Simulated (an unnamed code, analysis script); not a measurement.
## Energy of spin spirals in CrPdO2

Spirals are solved in the crystal's own cell at each q. What do they say of the order in CrPdO2?

Main program and level: unnamed code; PBE with U = 3.5 eV on Cr d, PAW set soft_2.

**What experiment says.**

For PdCrO2, delafossite (NaCl-flux-grown single crystal, zero field, 2 K), “Magnetic structure of the conductive triangular-lattice antiferromagnet PdCrO2” (2014, arxiv:1403.2804) gives, by single-crystal neutron diffraction, magnetic refinement: moment (ordered moment per Cr, 120-degree structure models (3) and (4)) 2.2 μB [model-dependent refined moment; no uncertainty given; coplanar and non-coplanar models …].

### Step 1. The structure

It takes space group R-3m (No. 166, trigonal). Conventional cell: a = 2.944 Å, b = 2.944 Å, c = 18.058 Å, α = 90.00°, β = 90.00°, γ = 120.00°. Nearest to Cr lie 6 O at 1.97 Å. Pd has 2 O at 2.01 Å nearest. Nearest to O lie 3 Cr at 1.97 Å and 1 Pd at 2.01 Å. Farther neighbours and most contacts between anions are not listed.

The cell comes from the Materials Project, a database of computed structures, and the real compound, where it exists, may take another one.

### Step 2. Two spin channels first

The work starts on two spin channels, which tell the size of the moments.

Input file input.yaml:

```yaml
crystal:
  lattice:
    - [1.4720562901, 0.8498920953, 6.0193976397]
    - [-1.4720562901, 0.8498920953, 6.0193976397]
    - [0.0, -1.6997841907, 6.0193976397]
  atoms:
    - { symbol: Cr, position: [0.5, 0.5, 0.5], spin: 3.0 }
    - { symbol: Pd, position: [0.0, 0.0, 0.0] }
    - { symbol: O, position: [0.88867409, 0.88867409, 0.88867409] }
    - { symbol: O, position: [0.11132591, 0.11132591, 0.11132591] }
magnetization:
  spin_polarized: true
kpoints:
  mp_grid: { grid: [10, 10, 10] }
hamiltonian:
  xc: pbe
  hubbard: { sites: [{ species: Cr, l: d, u_eff: 3.5 }] }
scf:
  occupations: { method: fermi_dirac, width: 0.05 }
  max_iter: 120
  convergence: { dr2_threshold: 1.0e-08 }
output:
  write_density: true
  write_potential: true
  elf: true
  volumetric_format: npy
```

Command:

```sh
> dft run input.yaml --threads 1 --pin off --max-ram 4096MiB --backend cpu --events-out ev --progress --plain --runs-dir out
```

Numbers of over 12 decimals in the logs are rounded to 6 here.

Output:

```text
basis.fft_grid_basis auto: the FFT boxes are laid along the combinations [[1, -1, 0], [0, 1, 0], [0, -1, 1]] of the cell's own vectors, 2.944, 6.255 and 2.944 Å long. The dense box has 20×45×20 points. Along the cell's own vectors, as sized, it would have 45×45×45, 5.06 times as many. Of the 12 symmetry operations that the crystal satisfies within crystal.symmetry.tolerance (time reversal apart; of a slab, those that [...]
Cr: projections on atomic orbitals take those of the free atom [Ne] 3s2 3p6 3d5 4s1, of charge +0.00 (hamiltonian.pseudopotentials.projection_atoms); the dataset's partial waves leave at most 7.0e-7 of an orbital's norm unspanned inside its sphere
Pd: projections on atomic orbitals take those of the free atom [Ar 3d10] 4s2 4p6 4d10, of charge +0.00 (hamiltonian.pseudopotentials.projection_atoms); the dataset's partial waves leave at most 1.0e-5 of an orbital's norm unspanned inside its sphere
O: projections on atomic orbitals take those of the free atom [He] 2s2 2p4, of charge +0.00 (hamiltonian.pseudopotentials.projection_atoms); the dataset's partial waves leave at most 1.9e-8 of an orbital's norm unspanned inside its sphere
Engine: dft, aarch64-unknown-linux-gnu
Pseudopotentials: kind: paw
Pseudopotential: Cr, paw, valence charge 14, recommended cutoff 420 eV (normal), Cr.paw
Pseudopotential: Pd, paw, valence charge 18, recommended cutoff 420 eV (normal), Pd.paw
Pseudopotential: O, paw, valence charge 6, recommended cutoff 420 eV (normal), O.paw
Functional definition: PBE
  parameter kappa = 0.804
  parameter beta = 0.066725
  exchange = pbe_x(kappa = kappa, mu = beta*pi^2/3)
  correlation = pbe_c(beta = beta)
Crystal: 4 atoms, lattice volume = 45.185 Å³
Basis set: ecut = 420 eV, 885 PW (Γ), FFT grids on a1−a2, a2, −a2+a3
Bands: 29, of which v1, the nominal top of the filled ones, is band 22 counted from 1 (21 counted from 0)
Symmetry: 12 space group operations
Space group: R-3m (ITA 166), of the structure as read, at distance tolerance 3.6e-5 Å
Magnetic group: BNS 166.97 (UNI 1327), of the structure as read, at distance tolerance 3.6e-5 Å
k-points: 116 of 1000
Non-local potential: Cr, projectors of the file, l = 0: 3, l = 1: 2, l = 2: 3, l = 3: 1
Non-local potential: Pd, projectors of the file, l = 0: 2, l = 1: 2, l = 2: 2, l = 3: 1
Non-local potential: O, projectors of the file, l = 0: 2, l = 1: 2, l = 2: 1
PAW form: soft (Blöchl's): semilocal exchange-correlation on the pseudo side does not see the compensation charge
PAW one-centre angular grid: Cr, 590 points (default); XC on 64 Gauss nodes
PAW one-centre angular grid: Pd, 590 points (default); XC on 64 Gauss nodes
PAW one-centre angular grid: O, 110 points (default); XC on 64 Gauss nodes
Initial density: superposition of atomic densities (chi_scale 0.1, normalization cell, long waves kept (reshape's long-wave potential 0.23 eV rms))
Starting moments: Σ|m| = 3 μB on 1 of 4 sites
Initial wavefunctions: pseudopotential atomic-orbital guess
Functional: x = pbe(κ = 0.804, μ = 0.219515), c = pbe(β = 0.066725)
SCF iter   1: F=—  HF=-11483.573564 eV  |F-HF|=—  |Δ(HF+E_count)|=         —  Δρ=8.37e-2 (↑8.37e-2 ↓6.54e-2)  dr2=1.37e1  dr2_m=3.68e-1  M=3.307 μB ∫|m|=3.815 μB  β_m=1.00  ethr=3.10e-3  ⟨swp⟩=5.6  Hψ=24009  notcnv=0
preconditioner: auto → Kerker (q_TF=auto, 2.716 Å⁻¹)  [metal: Δε(μ)=0.018 eV  Ē_g=10.661 eV  σ=0.050 eV  W_gap=0.09  n_scr=16 (ndim 8)  ℏωp=29.2 eV  f_vac=0.000  D(μ)=1.77/eV (n_scr^D=16)]
spin=Collinear: Kerker preconditioning applied to the charge; magnetization (m = ρ↑ − ρ↓) channel mixes plain (no charge-response kernel on spin).
SCF iter   2: F=—  HF=-11483.135394 eV  |F-HF|=—  |Δ(HF+E_count)|=   4.38e-1  Δρ=4.80e-2 (↑4.80e-2 ↓3.08e-2)  dr2=1.08e0  dr2_m=2.06e-1  M=2.871 μB ∫|m|=3.500 μB  β_m=0.30  ethr=3.10e-3  ⟨swp⟩=2.9  Hψ=14635  notcnv=0  defer=182
SCF iter   3: F=—  HF=-11483.428894 eV  |F-HF|=—  |Δ(HF+E_count)|=   2.93e-1  Δρ=3.20e-2 (↑3.20e-2 ↓2.07e-2)  dr2=4.12e-1  dr2_m=9.99e-2  M=2.870 μB ∫|m|=3.466 μB  β_m=0.30  ethr=2.45e-3  ⟨swp⟩=2.0  Hψ=9881  notcnv=0  defer=265
SCF iter   4: F=—  HF=-11483.599586 eV  |F-HF|=—  |Δ(HF+E_count)|=   1.71e-1  Δρ=1.29e-2 (↑1.29e-2 ↓1.15e-2)  dr2=4.68e-2  dr2_m=3.90e-2  M=2.869 μB ∫|m|=3.447 μB  β_m=1.00  ethr=9.36e-4  ⟨swp⟩=2.5  Hψ=11353  notcnv=0  defer=269
SCF iter   5: F=—  HF=-11483.728352 eV  |F-HF|=—  |Δ(HF+E_count)|=   1.29e-1  Δρ=7.72e-3 (↑7.72e-3 ↓2.89e-3)  dr2=3.76e-2  dr2_m=4.33e-3  M=2.855 μB ∫|m|=3.385 μB  β_m=0.30  ethr=1.06e-4  ⟨swp⟩=2.0  Hψ=14540  notcnv=0  defer=298
SCF iter   6: F=—  HF=-11483.783115 eV  |F-HF|=—  |Δ(HF+E_count)|=   5.48e-2  Δρ=4.95e-3 (↑4.95e-3 ↓2.53e-3)  dr2=1.08e-2  dr2_m=3.08e-3  M=2.858 μB ∫|m|=3.360 μB  β_m=0.30  ethr=8.54e-5  ⟨swp⟩=2.3  Hψ=9379  notcnv=0  defer=298
Mixer restart at iter 6: flushing history
spin-set hold released at iteration 6 (site moments contracting): the magnetisation degrees of freedom join the quasi-Newton model from the next iteration; the mixer history was flushed
SCF iter   7: F=—  HF=-11483.815772 eV  |F-HF|=—  |Δ(HF+E_count)|=   3.27e-2  Δρ=4.27e-3 (↑4.27e-3 ↓2.19e-3)  dr2=6.18e-3  dr2_m=3.03e-3  M=2.859 μB ∫|m|=3.336 μB  β_m=0.65  ethr=2.44e-5  ⟨swp⟩=1.5  Hψ=6746  notcnv=0  defer=298
SCF iter   8: F=—  HF=-11483.860056 eV  |F-HF|=—  |Δ(HF+E_count)|=   4.43e-2  Δρ=1.82e-3 (↑1.82e-3 ↓1.71e-3)  dr2=3.52e-4  dr2_m=1.20e-3  M=2.864 μB ∫|m|=3.241 μB  β_m=0.82  ethr=1.40e-5  ⟨swp⟩=2.0  Hψ=12683  notcnv=0  defer=299
SCF iter   9: F=—  HF=-11483.861129 eV  |F-HF|=—  |Δ(HF+E_count)|=   1.07e-3  Δρ=5.92e-4 (↑5.92e-4 ↓5.85e-4)  dr2=4.73e-4  dr2_m=2.47e-5  M=2.866 μB ∫|m|=3.213 μB  β_m=0.74  ethr=7.99e-7  ⟨swp⟩=2.0  Hψ=12110  notcnv=0  defer=299
SCF iter  10: F=—  HF=-11483.861051 eV  |F-HF|=—  |Δ(HF+E_count)|=   7.77e-5  Δρ=3.04e-4 (↑3.04e-4 ↓6.00e-5)  dr2=3.19e-5  dr2_m=1.08e-5  M=2.866 μB ∫|m|=3.211 μB  β_m=0.72  ethr=7.99e-7  ⟨swp⟩=2.0  Hψ=10389  notcnv=0  defer=299
SCF iter  11: F=—  HF=-11483.861051 eV  |F-HF|=—  |Δ(HF+E_count)|=   3.17e-7  Δρ=7.15e-5 (↑5.55e-5 ↓7.15e-5)  dr2=5.61e-6  dr2_m=8.01e-7  M=2.866 μB ∫|m|=3.209 μB  β_m=0.72  ethr=7.26e-8  ⟨swp⟩=2.0  Hψ=10005  notcnv=0  defer=299
SCF iter  12: F=—  HF=-11483.861051 eV  |F-HF|=—  |Δ(HF+E_count)|=   3.80e-7  Δρ=3.92e-5 (↑3.92e-5 ↓1.70e-5)  dr2=1.12e-6  dr2_m=1.53e-7  M=2.866 μB ∫|m|=3.208 μB  β_m=0.84  ethr=1.27e-8  ⟨swp⟩=2.0  Hψ=8485  notcnv=0  defer=299
SCF iter  13: F=—  HF=-11483.861051 eV  |F-HF|=—  |Δ(HF+E_count)|=   4.42e-8  Δρ=1.47e-5 (↑1.47e-5 ↓8.49e-6)  dr2=5.63e-7  dr2_m=9.11e-9  M=2.866 μB ∫|m|=3.208 μB  β_m=0.92  ethr=2.55e-9  ⟨swp⟩=1.5  Hψ=7397  notcnv=0  defer=299
SCF iter  14: F=—  HF=-11483.861050 eV  |F-HF|=—  |Δ(HF+E_count)|=   9.52e-8  Δρ=4.70e-6 (↑4.70e-6 ↓3.31e-6)  dr2=6.56e-8  dr2_m=7.16e-10  M=2.866 μB ∫|m|=3.208 μB  β_m=0.96  ethr=1.28e-9  ⟨swp⟩=1.6  Hψ=7108  notcnv=0  defer=299
SCF iter  15: F=—  HF=-11483.861050 eV  |F-HF|=—  |Δ(HF+E_count)|=   1.53e-8  Δρ=2.40e-6 (↑2.40e-6 ↓1.67e-6)  dr2=1.02e-8  dr2_m=4.36e-10  M=2.866 μB ∫|m|=3.208 μB  β_m=0.88  ethr=1.49e-10  ⟨swp⟩=2.3  Hψ=10009  notcnv=0  defer=299
SCF iter  16: F=-11483.861050 eV  HF=-11483.861050 eV  |F-HF|=1.36e-9  |Δ(HF+E_count)|=   2.33e-9  Δρ=1.15e-6 (↑1.15e-6 ↓9.82e-7)  dr2=2.03e-9  dr2_m=1.36e-10  M=2.866 μB ∫|m|=3.208 μB  ethr=2.27e-11  ⟨swp⟩=6.8  Hψ=16398  notcnv=0
SCF 1 converged in 16 iterations: F = -11483.861050 eV  dr2 = 2.03e-9
  greatest PAW one-centre occupation: 1.000 electrons in one spin orbital (limit 2), on the Cr atom at site 0 (counted from 0), in its partial waves of l = 0
SCF converged after 16 iterations
Magnetization: 2.8664 μB (23.4332 up, 20.5668 down)
Absolute magnetization: 3.2088 μB (∫|ρ↑−ρ↓|, with the PAW one-centre terms)
Spin contamination: 0.1542 ħ² per cell (⟨S²⟩ above its minimum at these occupations)
Per-site moments (μB) at R_I (Å): [(2.446508, 0.813365), (-0.062872, 0.829267), (-0.033498, 0.813365), (-0.033498, 0.813365)]
Free energy (F): -11483.861050 eV
Harris-Foulkes:  -11483.861050 eV  (|F-HF|=1.36e-9)
Internal energy: -11483.852126 eV  (E = F + TS)
E sigma→0 (E₀):  -11483.856588 eV
Entropy (-TS):   -0.008924 eV (-2.231 meV/atom)
Fermi energy:    13.613084 eV
--- Per-component energies (eV) ---
  E_band       = -433.563797
  E_kinetic    = 1204.348006
  E_local      = -4200.338082  (includes V_loc(G=0)·N_el)
  E_nonlocal   = 395.276311
  E_hartree    = 1693.135073
  E_xc         = -453.836734
  E_vxc        = -575.309820  (∫ρ·V_xc dr)
  E_hubbard    = 1.928632  (on-site DFT+U / exact-exchange correction)
  E_vhub       = -3.772292  (the Hubbard potential's part of the band-sum identity)
  E_paw        = -5262.542214  (= ΣΔE_a)
  E_vpaw       = -640.044030  (= ΣTr[D̂ρ^β])
  E_aug_tail   = 0.005655  (compensation charges beyond the density's cutoff)
  E_ewald      = -4861.828773
  E_smearing   = -0.008924  (= −TS)
  E_closure    = -0.000000  (closes the sum)
  Σ components = -11483.861050   (vs F -11483.861050, Δ=0.00e0)
--- Band table (eV; the first three rows and the last of 232) ---
  k-point 0 ↑: bands = [... 18 lower, 11.1045, 11.4151, 11.4151, 11.8907, 12.3402, 12.3402, 16.5141, 16.9889, ... 3 higher]
  k-point 1 ↑: bands = [... 18 lower, 11.3204, 11.3424, 11.5611, 11.9286, 12.2570, 12.4454, 16.6144, 16.8041, ... 3 higher]
  k-point 2 ↑: bands = [... 18 lower, 11.4177, 11.4288, 11.9711, 12.0190, 12.2326, 12.6549, 16.2815, 16.8221, ... 3 higher]
  k-point 115 ↓: bands = [... 18 lower, 11.3301, 12.9830, 12.9830, 16.7638, 16.7638, 17.4560, 17.7923, 18.4452, ... 3 higher]
Occupation matrices written to <dir>
```

Elapsed: 31 s, on 1 thread of Arm Neoverse V1, shared host; peak memory 0.54 GiB.

In the SCF lines HF is the Harris–Foulkes energy and dr2 the Hartree energy of the density residual, in eV; the loop may stop once dr2 is under the threshold and the program's other checks hold. Hψ counts applications of the Hamiltonian.

Spin moment in the atom's sphere by atom:

```csv
atom,spin moment in the atom's sphere (μB)
Cr1,2.45
Pd2,-0.06
O3,-0.03
O4,-0.03
```

Tables count atoms from 1; parts of the log count from 0.

The run ends ferromagnetic, with a net moment of 2.87 μB a cell. With one Cr atom carrying the moment, parallel order of its images is forced by the cell, not found.

Spin density in the ac plane of the conventional cell at fractional y = 0.000, with atoms of Cr and Pd and O within 0.2 Å of it.

Ten even steps from '0' (-0.1 e/Å³) to '9' (3.0 e/Å³), each cell a mean:
```
00000000000000
00000000000000
00000000000000
00000001000000
00000000000000
00000000000000
00000000000000
00000000000000
00000000000000
00000000000000
10000000000000
97410000000248
75210000000135
00000000000000
00000000000000
00000000000000
00000000000000
00000000000000
00000000000000
00000000000000
00000000000000
00000000000000
00000000000000
00000000000000
```
Columns run along a (2.9 Å), rows up along c (18.1 Å), edges of the conventional cell, whose origin can differ from the input's. Atoms in or near the plane, at fractional coordinates: Cr at (0.00, 0.50), Pd at (0.00, 0.00), O at (0.00, 0.89), O at (0.00, 0.11).

Valence density in the ac plane of the conventional cell at fractional y = 0.000, with atoms of Cr and Pd and O within 0.2 Å of it. It is the smooth field of the valence electrons, not physical close to the nuclei.

Ten steps, logarithmic in the rise over the least value, from '0' (0 e/Å³) to '9' (14 e/Å³), each cell a mean:
```
88764211124688
54421100012345
88653211123578
55432233322345
00112233322110
00011233321000
00001112111000
11122344432111
00112334332110
00001111111000
33222233322223
99853222223689
98753222223578
11112223221111
00001111111000
11122344432111
00112334332110
00001111110000
00012233321100
11112233322111
66543222223456
87643110123567
54431100012344
99864211135789
```
Columns run along a (2.9 Å), rows up along c (18.1 Å), edges of the conventional cell, whose origin can differ from the input's. Atoms in or near the plane, at fractional coordinates: Cr at (0.00, 0.50), Pd at (0.00, 0.00), O at (0.00, 0.89), O at (0.00, 0.11).

ELF in the ac plane of the conventional cell at fractional y = 0.000, with atoms of Cr and Pd and O within 0.2 Å of it. It is the smooth field of the valence electrons, not physical close to the nuclei.

Ten even steps from '_' (0.02) to '@' (0.84), each cell a mean:
```
====++==--::......::--++++==
++++++==::..______..--==++++
++##@@@@**--..__..--##@@%%##
******==::....::....--++****
______..::::------::....____
______..--++******==--..____
________....::::::....______
......::::----==----::::....
........::--------::::......
________..::::::::::..______
::::....--++**##**++::....::
@@@@##==::::::--::..::++##@@
%%##++--::::--==--::::--**%%
........--++******++--......
________....::::::....______
......::::----==----::::....
........::::------::::......
________..::::::::::..______
______..--++******++--..____
............::::::..........
######**--::......::==**####
**##%%%%**--..__..--##%%%%##
======--::..______..::--====
====++++--::....::::==++++==
```
Columns run along a (2.9 Å), rows up along c (18.1 Å), edges of the conventional cell, whose origin can differ from the input's. Atoms in or near the plane, at fractional coordinates: Cr at (0.00, 0.50), Pd at (0.00, 0.00), O at (0.00, 0.89), O at (0.00, 0.11).

### Step 3. Denser mesh

Levels at the Fermi energy are partly filled, so moments and energy differences can hang on the k-mesh, and the state is solved again on a denser one.

input.yaml, the sections that differ from step 2:

```yaml
crystal:
  lattice:
    - [1.4720562901, 0.8498920953, 6.0193976397]
    - [-1.4720562901, 0.8498920953, 6.0193976397]
    - [0.0, -1.6997841907, 6.0193976397]
  atoms:
    - { symbol: Cr, position: [0.5, 0.5, 0.5], spin: 2.45 }
    - { symbol: Pd, position: [0.0, 0.0, 0.0] }
    - { symbol: O, position: [0.88867409, 0.88867409, 0.88867409] }
    - { symbol: O, position: [0.11132591, 0.11132591, 0.11132591] }
kpoints:
  mp_grid: { grid: [15, 15, 15] }
basis:
  ecutwfc: 420.0
checkpoint:
  read: start
  write: ck
  compress: false
  write_wavefunctions: false
  write_every: 100000
# magnetization, hamiltonian, scf: as in step 2
# output: removed
```

Command:

```sh
> dft run input.yaml --threads 4 --pin off --max-ram 16384MiB --backend cpu --events-out ev --progress --plain --runs-dir out
```

Output:

```text
[...]
Absolute magnetization: 3.1607 μB (∫|ρ↑−ρ↓|, with the PAW one-centre terms)
[...]
Per-site moments (μB) at R_I (Å): [(2.447451, 0.813365), (-0.021791, 0.829267), (-0.031029, 0.813365), (-0.031029, 0.813365)]
Free energy (F): -11483.871629 eV
[...]
Internal energy: -11483.864584 eV  (E = F + TS)
E sigma→0 (E₀):  -11483.868106 eV
Entropy (-TS):   -0.007045 eV (-1.761 meV/atom)
Fermi energy:    13.612828 eV
[...]
Occupation matrices written to <dir>
[key lines of the parts left out:]
SCF converged after 8 iterations
Magnetization: 2.9291 μB (23.4646 up, 20.5354 down)
```

Wall time 13 s (4 threads); peak memory 0.94 GiB.

Spin moment in the atom's sphere by atom:

```csv
atom,spin moment in the atom's sphere (μB)
Cr1,2.45
Pd2,-0.02
O3,-0.03
O4,-0.03
```

The run ends ferromagnetic, with a net moment of 2.93 μB a cell, against 2.87 μB on the first mesh.

Each spiral starts from these moments, tilted 90° from the rotation axis z (a flat spiral), and is free to relax. Spin–orbit coupling is switched off, so the energy does not depend on how the axis lies in the crystal. The folder named start holds the saved collinear state, from which each run begins.

The runs on spinors take the mesh 12×12×12.

### Step 4. q = (0, 0, 0)

The reference is the same input at q = 0, so that basis and exchange-correlation form match those at other q. Every q is chosen so that q/2 is a mesh vector: every spiral then samples the k-points of q = 0, and much mesh noise cancels.

input.yaml, the sections that differ from step 3:

```yaml
crystal:
  lattice:
    - [1.4720562901, 0.8498920953, 6.0193976397]
    - [-1.4720562901, 0.8498920953, 6.0193976397]
    - [0.0, -1.6997841907, 6.0193976397]
  atoms:
    - { symbol: Cr, position: [0.5, 0.5, 0.5], spin: 2.45, spin_axis: [1.0, 0.0, 0.0] }
    - { symbol: Pd, position: [0.0, 0.0, 0.0] }
    - { symbol: O, position: [0.88867409, 0.88867409, 0.88867409] }
    - { symbol: O, position: [0.11132591, 0.11132591, 0.11132591] }
kpoints:
  mp_grid: { grid: [12, 12, 12] }
magnetization:
  noncollinear: true
  spin_spiral: { q: [0.0, 0.0, 0.0] }
checkpoint:
  read: start
# hamiltonian, scf, basis: as in step 3
```

Command:

```sh
> dft run input.yaml --threads 2 --pin off --max-ram 8192MiB --backend cpu --events-out ev --progress --plain --runs-dir out
```

Output:

```text
Warning: magnetization.spin_spiral: disabling space-group detection — beside a Hubbard shell, its report or a lock it is not worked out which of the operations that keep the spiral keep those too, and one that does not would average them into another order's, and files of the run's orbitals state none, so no spatial operation reduces the k-mesh or symmetrises the density; of a planar spiral with no Hubbard correction or report and no files of its own orbitals, on a mesh that holds points beside their negatives, k and −k, whose spinors are each other's conjugates with the components exchanged, are solved as one point, and the moment along z is held at nought; [rest of the remark cut]
Warning: checkpoint.read: spin treatment differs: saved collinear, current noncollinear; the saved charge density seeds this run and the saved magnetisation is carried along the axis that this deck's starting moments share; the saved density holds an absolute magnetisation of 3.2e0 μB; saved orbitals are not carried; the saved PAW projector densities are carried along that axis; the saved DFT+U occupations are carried along that axis
Warning: checkpoint.read: magnetization.spin_spiral differs: saved none, current q = [0, 0, 0]; the saved state is no spin spiral's: the SCF starts from none of its orbitals and from its density, each atom's moment turned about z as a whole to its place on this deck's spiral. A spiral's own state at q: [0, 0, 0] serves better
[...]
Crystal: 4 atoms, lattice volume = 45.185 Å³
Basis set: ecut = 420 eV, 885 PW (Γ), FFT grids on a1−a2, a2, −a2+a3
Bands: 54, of which v1, the nominal top of the filled ones, is band 44 counted from 1 (43 counted from 0)
Symmetry: 1 space group operations
k-points: 1728
Spin spiral: q = (0, 0, 0) of the reciprocal vectors; moments are told in the frame that turns with it, a site's in that at the site
[...]
SCF iter   1: F=—  HF=-11483.870996 eV  |F-HF|=—  |Δ(HF+E_count)|=         —  Δρ=2.38e-3  dr2=2.72e-5  dr2_m=5.86e-4  ethr=9.70e-8  |M|=2.90e0 ∫|m|=3.18e0 μB  |m|>n=0.0e0 m-floor=0.0e0 τ_xc=6.7e-15 mc-row=0.0e0  β_m=0.30  ⟨swp⟩=3.1  Hψ=536933  notcnv=0
[...]
spin=Noncollinear: Kerker preconditioning applied to the charge; magnetization (m_x, m_y, m_z) channels mix plain (no charge-response kernel on spin).
SCF iter   2: F=—  HF=-11483.871105 eV  |F-HF|=—  |Δ(HF+E_count)|=   1.09e-4  Δρ=1.95e-3  dr2=1.12e-5  dr2_m=3.93e-4  ethr=6.18e-8  |M|=2.89e0 ∫|m|=3.18e0 μB  |m|>n=0.0e0 m-floor=0.0e0 τ_xc=9.7e-8 mc-row=0.0e0  β_m=0.52  ⟨swp⟩=2.0  Hψ=155564  notcnv=0
[...]
SCF iter   8: F=-11483.871323 eV  HF=-11483.871323 eV  |F-HF|=2.55e-11  |Δ(HF+E_count)|=   1.00e-8  Δρ=1.77e-6  dr2=1.32e-9  dr2_m=3.23e-10  ethr=2.27e-11  |M|=2.88e0 ∫|m|=3.20e0 μB  |m|>n=0.0e0 m-floor=0.0e0 τ_xc=5.9e-9 mc-row=0.0e0  ⟨swp⟩=1.0  Hψ=236372  notcnv=0
SCF 1 converged in 8 iterations: F = -11483.871323 eV  dr2 = 1.32e-9
[...]
SCF converged after 8 iterations
Magnetization: |M| = 2.8806 μB,  M = (+2.8806, -0.0000, -0.0000) μB
Absolute magnetization: 3.1964 μB (∫|m|, with the PAW one-centre terms)
  site 0: m = (+2.4462, -0.0000, -0.0000) μB, |m| = 2.4462 μB  (R = 0.81 Å)
  site 1: m = (-0.0562, +0.0000, -0.0000) μB, |m| = 0.0562 μB  (R = 0.83 Å)
  site 2: m = (-0.0329, -0.0000, -0.0000) μB, |m| = 0.0329 μB  (R = 0.81 Å)
  site 3: m = (-0.0329, +0.0000, -0.0000) μB, |m| = 0.0329 μB  (R = 0.81 Å)
Free energy (F): -11483.871323 eV
[...]
Internal energy: -11483.864691 eV  (E = F + TS)
E sigma→0 (E₀):  -11483.868007 eV
Entropy (-TS):   -0.006631 eV (-1.658 meV/atom)
Fermi energy:    13.676565 eV
[...]
```

Run time: 11 min. Hardware: 2 threads; peak memory 7.4 GiB.

The largest moment is 2.45 μB, against 2.45 μB in the collinear run.

(Continued in part 2 of 2.)

[Logs and program files are shortened in this print: banners, set-up blocks, solver, clock and traceback lines can be left out without a mark of their own.]

[Logs are printed without paths, hosts, clocks, repeated set-up lines and the standing remarks that a program may print on its own settings, such as how far it seeks lower states.]

[Hosts, paths, dates, database ids (printed as entryN), source tags and the programs' standing remarks are cut or masked in the printed files.]
